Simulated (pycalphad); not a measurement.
An equivalent pycalphad script:

```python
from pycalphad import Database, equilibrium, calculate, variables as v
import numpy as np
db = Database('COST507.tdb')
comps = ['CR', 'ZN', 'VA']
phases = ['BCC_A2', 'CRZN13', 'CRZN17', 'HCP_ZN', 'LIQUID']
eq = equilibrium(db, comps, phases, {v.X('ZN'): 0.0087, v.T: np.arange(1450, 349, -25), v.P: 101325, v.N: 1}, output=['HM', 'SM'])
```

Computed with pycalphad from the COST 507 light-alloy database (1999), at 1 atm. No gas phase is included, though pure Zn would boil below 1450 K. These are 1990s assessments: newer ones move some temperatures and phases. Amounts are mole fractions of atoms. Diffusion is slow at the low end, where real alloys seldom reach equilibrium.

Results at three of the temperatures:

```
T = 1150.00 K, P = 101325 Pa, N = 1 mol of atoms
G = -45691 J/mol, H = 24407 J/mol, S = 60.95 J/(mol K)  (SER reference)
chemical potentials (J/mol): Cr -45455, Zn -72508
phase             fraction      x(Cr)      x(Zn)
BCC_A2              0.9909     1.0000   3.81e-05
LIQUID              0.0091     0.0472     0.9528
```

```
T = 1125.00 K, P = 101325 Pa, N = 1 mol of atoms
G = -44176 J/mol, H = 23559 J/mol, S = 60.21 J/(mol K)  (SER reference)
chemical potentials (J/mol): Cr -43948, Zn -70191
phase             fraction      x(Cr)      x(Zn)
BCC_A2              0.9910     1.0000   3.86e-05
LIQUID              0.0090     0.0417     0.9583
```

```
T = 750.00 K, P = 101325 Pa, N = 1 mol of atoms
G = -23846 J/mol, H = 11875 J/mol, S = 47.63 J/(mol K)  (SER reference)
chemical potentials (J/mol): Cr -23719, Zn -38362
phase             fraction      x(Cr)      x(Zn)
BCC_A2              0.9907     0.9999      5e-05
CRZN13              0.0093     0.0714     0.9286
```

Changes of the phase set, refined by bisection:

| T (K) | phases above | phases below |
|---|---|---|
| 763.6 | bcc + liquid | bcc + CRZN13 |

Database names, with the compositions (at.%) that they take in these runs: CRZN13: Zn 93 Cr 7. BCC_A2 is bcc.
